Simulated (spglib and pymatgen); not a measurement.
# Zr$_{2}$(Ni$_{7}$B$_{2}$)$_{3}$: one structure

Data:

```
CELL_PARAMETERS angstrom
      0.00000     5.24811     5.24811
      5.24811     0.00000     5.24811
      5.24811     5.24811     0.00000
ATOMIC_POSITIONS crystal
  Zr 0.75000 0.75000 0.75000
  Zr 0.25000 0.25000 0.25000
  Ni 0.00000 0.00000 0.00000
  Ni 0.61415 0.61415 0.15755
  Ni 0.38585 0.38585 0.84245
  Ni 0.38585 0.84245 0.38585
  Ni 0.61415 0.15755 0.61415
  Ni 0.61415 0.61415 0.61415
  Ni 0.38585 0.38585 0.38585
  Ni 0.84245 0.38585 0.38585
  Ni 0.15755 0.61415 0.61415
  Ni 0.00000 0.00000 0.33902
  Ni 0.00000 0.00000 0.66098
  Ni 0.33902 0.66098 0.00000
  Ni 0.66098 0.33902 0.00000
  Ni 0.33902 0.00000 0.00000
  Ni 0.66098 0.00000 0.00000
  Ni 0.00000 0.33902 0.66098
  Ni 0.00000 0.66098 0.33902
  Ni 0.00000 0.33902 0.00000
  Ni 0.00000 0.66098 0.00000
  Ni 0.66098 0.00000 0.33902
  Ni 0.33902 0.00000 0.66098
  B  0.73121 0.73121 0.26879
  B  0.26879 0.26879 0.73121
  B  0.26879 0.73121 0.73121
  B  0.73121 0.26879 0.26879
  B  0.73121 0.26879 0.73121
  B  0.26879 0.73121 0.26879
```

Problem. Determine the space group and list the independent atoms.

Solution. Cubic, point group m-3m, Pearson symbol cF116; the primitive cell holds 29 atoms. Sites, in one of the equivalent choices of origin:

Space group Fm-3m (No. 225); a = 10.496 Å, b = 10.496 Å, c = 10.496 Å, α = 90.00°, β = 90.00°, γ = 90.00°

```csv
atom,site,symmetry,x,y,z
Zr,8c,-43m,0.2500,0.2500,0.2500
Ni,4a,m-3m,0.0000,0.0000,0.0000
Ni,32f,.3m,0.3859,0.3859,0.3859
Ni,48h,m.m2,0.0000,0.1695,0.1695
B,24e,4m.m,0.0000,0.0000,0.2688
```

Structure: Materials Project mp-5172, relaxed with DFT. Analysis: spglib and pymatgen, 0.01 Å.
